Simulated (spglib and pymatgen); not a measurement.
CsBa2SnS4Cl: a form to analyse

Space group P2₁/c (No. 14); a = 10.122 Å, b = 8.974 Å, c = 12.782 Å, α = 90.00°, β = 90.88°, γ = 90.00°

| atom | site | symmetry | x | y | z |
|---|---|---|---|---|---|
| Cs | 4e | 1 | 0.5219 | 0.4154 | 0.3283 |
| Ba | 4e | 1 | 0.0204 | 0.9074 | 0.1777 |
| Ba | 4e | 1 | 0.2518 | 0.3986 | 0.0228 |
| Sn | 4e | 1 | 0.7575 | 0.1875 | 0.0999 |
| S | 4e | 1 | 0.5610 | 0.3253 | 0.0591 |
| S | 4e | 1 | 0.2178 | 0.6287 | 0.2164 |
| S | 4e | 1 | 0.0543 | 0.8416 | 0.4374 |
| S | 4e | 1 | 0.2169 | 0.0375 | 0.0000 |
| Cl | 4e | 1 | 0.2155 | 0.1716 | 0.2747 |

Question: List the spots of the zero-order Laue zone for the beam along [010].

Answer: one of each Friedel pair, out to 0.43 1/Å (kinematic intensities, thin crystal, no double diffraction; above 0.5 % of the strongest):

```csv
hkl,g (1/Å),d (Å),I (%)
100,0.099,10.121,2.7
002,0.156,6.390,1.5
1 0 -2,0.184,5.441,4.4
200,0.198,5.060,1.9
2 0 -2,0.250,3.997,27
202,0.254,3.938,22
300,0.296,3.374,3.9
004,0.313,3.195,3.0
1 0 -4,0.327,3.060,0.6
104,0.330,3.034,4.6
3 0 -2,0.333,3.002,3.4
302,0.337,2.965,1.0
2 0 -4,0.368,2.721,17
204,0.373,2.683,15
400,0.395,2.530,100
3 0 -4,0.428,2.338,15
```

Coordinates from mp-1194731 of the Materials Project (computed, not measured). Analysis: spglib and pymatgen, 0.01 Å.
